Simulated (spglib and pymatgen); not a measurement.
```cif
data_GdTl3
_chemical_formula_sum 'Gd1 Tl3'
_space_group_name_H-M_alt 'Pm-3m'
_space_group_IT_number 221
_space_group_name_Hall '-P 4 2 3'
_cell_length_a 4.74774
_cell_length_b 4.74774
_cell_length_c 4.74774
_cell_angle_alpha 90.000
_cell_angle_beta 90.000
_cell_angle_gamma 90.000
loop_
_atom_site_label
_atom_site_type_symbol
_atom_site_symmetry_multiplicity
_atom_site_Wyckoff_symbol
_atom_site_fract_x
_atom_site_fract_y
_atom_site_fract_z
_atom_site_occupancy
Gd1 Gd 1 a 0.00000 0.00000 0.00000 1
Tl1 Tl 3 c 0.00000 0.50000 0.50000 1
```

Task: Compute the powder pattern for Cu Kα radiation (λ = 1.54184 Å).

Result: Simulated powder pattern, Cu Kα, λ = 1.54184 Å (kinematic, ideal powder, no thermal factors, no anomalous dispersion; the 30 strongest lines at most, above 1 %, up to 2θ = 90°):

```json
[
 {"2θ (°)": "18.69", "d (Å)": "4.748", "I/Imax (%)": "1.0", "hkl": "(100)"},
 {"2θ (°)": "32.67", "d (Å)": "2.741", "I/Imax (%)": "100", "hkl": "(111)"},
 {"2θ (°)": "37.90", "d (Å)": "2.374", "I/Imax (%)": "51", "hkl": "(200)"},
 {"2θ (°)": "54.68", "d (Å)": "1.679", "I/Imax (%)": "36", "hkl": "(220)"},
 {"2θ (°)": "65.17", "d (Å)": "1.431", "I/Imax (%)": "43", "hkl": "(311)"},
 {"2θ (°)": "68.46", "d (Å)": "1.371", "I/Imax (%)": "12", "hkl": "(222)"},
 {"2θ (°)": "81.01", "d (Å)": "1.187", "I/Imax (%)": "5.9", "hkl": "(400)"}
]
```

Coordinates from mp-20503 of the Materials Project (computed, not measured). (spglib and pymatgen; tolerance 0.01 Å.)
